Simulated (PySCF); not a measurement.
Gas-phase reaction: Si2H6 + 3 CH3CHF2 ⇌ 2 (CH3)3SiF + 4 F

Computed with PySCF and rigid-rotor harmonic-oscillator thermochemistry at 1 bar. † marks an energy on the PBE0/def2-TZVP geometry and frequencies. CCSD(T) freezes the core. Open shells (unrestricted): F (multiplicity 2, electronic degeneracy 6); the rest are closed-shell singlets. Spin-orbit splitting is ignored; it lowers the true energy and changes the entropy of F. CCSD(T) isn't extrapolated to the basis-set limit. The harmonic model lacks anharmonicity and excited electronic states, which grow with temperature; levels with a mode under 35 cm⁻¹ are left out. Internal rotation in Si2H6, CH3CHF2, (CH3)3SiF is treated as a harmonic vibration of one conformer, which makes the entropy rough.

| level | ΔE electronic, kJ | ΔH°(298 K), kJ | ΔS°(298 K), J/K | ΔG°(1400 K), kJ |
|---|---|---|---|---|
| CCSD(T)/def2-SVP† | 641 | 647 | 230 | 280 |
| HF/def2-TZVP† | 176 | 182 | 230 | -185 |
| M06-2X/def2-TZVP† | 629 | 635 | 230 | 269 |
| PBE0/def2-SVP† | 733 | 739 | 230 | 372 |
| ωB97M-V/def2-TZVP† | 627 | 633 | 230 | 267 |
ΔH° is lowest at HF/def2-TZVP† and highest at PBE0/def2-SVP†. No reference value is set beside these.
